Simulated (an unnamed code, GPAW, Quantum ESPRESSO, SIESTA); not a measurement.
# One structure in several programs: Nb₃Au (P1, 4 atoms in the cell)

Self-consistent single point.

```
CELL_PARAMETERS angstrom
      1.73914    -2.20603     0.00000
      1.73914     2.20603     0.00000
      0.00000     0.00000     9.35246
ATOMIC_POSITIONS crystal
  Nb 0.47340 0.54183 0.74705
  Nb 0.51012 0.49404 0.24618
  Nb 0.99727 0.02092 0.51328
  Au 0.01921 0.94321 0.99349
```

Shared settings, as the unnamed code writes them: kpoints.mp_grid.grid = 6 6 2; scf.occupations.method = gaussian; scf.occupations.width = 0.2 eV. Potentials and cutoffs stand in the table.

```json
[
 {"code": "unnamed code", "model": "PBEsol, PAW files made with PBE", "pressure (GPa)": "-5.41", "largest force (eV/Å)": "1.223", "cutoff": "default"},
 {"code": "GPAW", "model": "PBEsol, GPAW PAW datasets PBEsol (made by gpaw-setup)", "pressure (GPa)": "-5.43", "largest force (eV/Å)": "1.204", "cutoff": "600 eV"},
 {"code": "Quantum ESPRESSO", "model": "PBEsol, GBRV 1.5 ultrasoft (PBESOL) pseudopotentials", "pressure (GPa)": "-5.73", "largest force (eV/Å)": "1.218", "cutoff": "40 Ry"},
 {"code": "SIESTA", "model": "GGA PBEsol, numerical atomic orbitals DZP, PseudoDojo PBEsol standard norm-conserving potentials (rewritten from UPF to PSML)", "pressure (GPa)": "-7.01", "largest force (eV/Å)": "1.364", "cutoff": "grid 350 Ry"}
]
```

Size of the force on each atom (eV/Å): Sizes of forces hide their directions.

```tsv
code	Nb1	Nb2	Nb3	Au4
unnamed code	0.763	0.320	1.223	0.468
GPAW	0.702	0.365	1.204	0.477
Quantum ESPRESSO	0.761	0.317	1.218	0.467
SIESTA	0.866	0.354	1.364	0.515
```

On the unnamed code's run: spin-orbit coupling is off. Spin polarisation is off.

The spread over the programs that give each value: pressure within 1.60 GPa; largest force within 0.160 eV/Å.

SIESTA uses small atom-centred bases, whose incompleteness enters pressures, forces and empty levels differently from a plane-wave cutoff. The unnamed code's pressure is given at a fixed set of plane waves, as the other plane-wave codes print theirs. In the pressure, SIESTA (by 1.58) lies more than 1 GPa from the median of the plane-wave programs. In the force vectors, SIESTA (by 0.146) lies more than 0.08 eV/Å from the median of the plane-wave programs.

On the base mesh (7 7 2) the same programs gave: the unnamed code pressure -5.53 GPa; Quantum ESPRESSO pressure -5.85 GPa; GPAW pressure -5.55 GPa; SIESTA pressure -7.12 GPa.

The starting cell comes from a database of computed structures (which also holds hypothetical and non-ambient phases and stackings), without a prior relaxation at this level. Its atoms were displaced at random from the sites of space group no. 65.

Left out of this page: CP2K (on another mesh).

Keys are those of the unnamed code.
